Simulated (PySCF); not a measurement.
C₄H₄BrF, SMILES CC(Br)=C=CF. Atoms are numbered in the order given.

```xyz
10

C     -1.5453    -1.2375     0.8840
C     -0.3694    -0.4581     0.3918
Br    -0.8475     1.2226    -0.4345
C      0.8947    -0.7889     0.4595
C      2.1649    -1.0970     0.5773
F      2.8394    -1.7987    -0.3463
H     -1.2123    -2.1788     1.3436
H     -2.1117    -0.6502     1.6241
H     -2.2297    -1.4629     0.0507
H      2.7939    -0.8210     1.4323
```

The structure is a stationary point at r2SCAN-D4/def2-SVP. This is a generated structure with no PubChem entry under its InChIKey; it may be hypothetical.

Two levels are set side by side: PBE/pcSseg-1 (PySCF) and PBE0/pcSseg-1 (PySCF). GIAO shifts against CFCl3 (¹⁹F), TMS (¹H), TMS (¹³C) at the same level; non-relativistic, no solvent, atoms listed together averaged. Without spin–orbit terms, shifts of atoms bonded to Cl or Br come out too high at both levels. Differences are taken from unrounded values.

| quantity | PBE0 | PBE | PBE minus PBE0 |
|---|---|---|---|
| δ(¹³C) of C1 (ppm) | 32.6 | 34.0 | 1.4 |
| δ(¹³C) of C2 (ppm) | 126.8 | 127.8 | 1.0 |
| δ(¹³C) of C4 (ppm) | 205.1 | 202.3 | -2.8 |
| δ(¹³C) of C5 (ppm) | 139.8 | 139.6 | -0.2 |
| δ(¹⁹F) of F6 (ppm) | -150.1 | -153.4 | -3.3 |
| δ(¹H) of H10 (ppm) | 7.64 | 7.66 | 0.02 |

Rough cost on one machine, each run with all the roots and properties that it gave: PBE0 against PBE within a factor of 2.
